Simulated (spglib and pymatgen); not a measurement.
```cif
data_Cu18Mg4Nd2
_chemical_formula_sum 'Nd2 Mg4 Cu18'
_space_group_name_H-M_alt 'P63/mmc'
_space_group_IT_number 194
_space_group_name_Hall '-P 6c 2c'
_cell_length_a 5.00476
_cell_length_b 5.00476
_cell_length_c 16.04597
_cell_angle_alpha 90.000
_cell_angle_beta 90.000
_cell_angle_gamma 120.000
loop_
_atom_site_label
_atom_site_type_symbol
_atom_site_symmetry_multiplicity
_atom_site_Wyckoff_symbol
_atom_site_fract_x
_atom_site_fract_y
_atom_site_fract_z
_atom_site_occupancy
Nd1 Nd 2 d 0.66667 0.33333 0.25000 1
Mg1 Mg 4 f 0.66667 0.33333 0.03099 1
Cu1 Cu 2 c 0.33333 0.66667 0.25000 1
Cu2 Cu 12 k 0.16796 0.33592 0.12261 1
Cu3 Cu 2 b 0.00000 0.00000 0.25000 1
Cu4 Cu 2 a 0.00000 0.00000 0.00000 1
```

Task: Compute the powder pattern for Cu Kα radiation (λ = 1.54184 Å).

Result: Simulated powder pattern, Cu Kα, λ = 1.54184 Å (kinematic, ideal powder, no thermal factors, no anomalous dispersion; the 30 strongest lines at most, above 1 %, up to 2θ = 90°):

```tsv
2θ (°)	d (Å)	I/Imax (%)	hkl
11.03	8.023	36	(0002)
20.49	4.334	6.4	(1 0 -1 0)
23.33	3.813	13	(1 0 -1 2)
26.47	3.367	22	(1 0 -1 3)
33.51	2.674	6.3	(0006)
34.78	2.579	21	(1 0 -1 5)
35.89	2.502	21	(1 1 -2 0)
37.65	2.389	15	(1 1 -2 2)
39.60	2.276	3.7	(1 0 -1 6)
41.68	2.167	7.8	(2 0 -2 0)
42.07	2.148	39	(2 0 -2 1)
42.58	2.123	100	(1 1 -2 4)
45.14	2.009	15	(2 0 -2 3)
45.21	2.006	29	(0008)
47.70	1.907	12	(2 0 -2 4)
49.91	1.827	7.3	(1 1 -2 6)
50.84	1.796	3.6	(2 0 -2 5)
58.62	1.575	12	(2 0 -2 7)
58.97	1.566	4.3	(2 1 -3 3)
59.02	1.565	6.2	(1 1 -2 8)
63.16	1.472	3.2	(2 0 -2 8)
63.79	1.459	6.6	(2 1 -3 5)
64.50	1.445	3.5	(3 0 -3 0)
68.10	1.377	8.9	(2 0 -2 9)
69.10	1.359	22	(3 0 -3 4)
69.60	1.351	5.1	(1 1 -2 10)
76.07	1.251	19	(2 2 -4 0)
79.15	1.210	3.3	(2 0 -2 11)
81.64	1.179	9.9	(1 1 -2 12)
86.44	1.126	3.0	(3 1 -4 5)
```

The structure is the DFT-relaxed one (GGA, GGA+U or r2SCAN) of Materials Project entry mp-13221. Analysis: spglib and pymatgen, 0.01 Å.
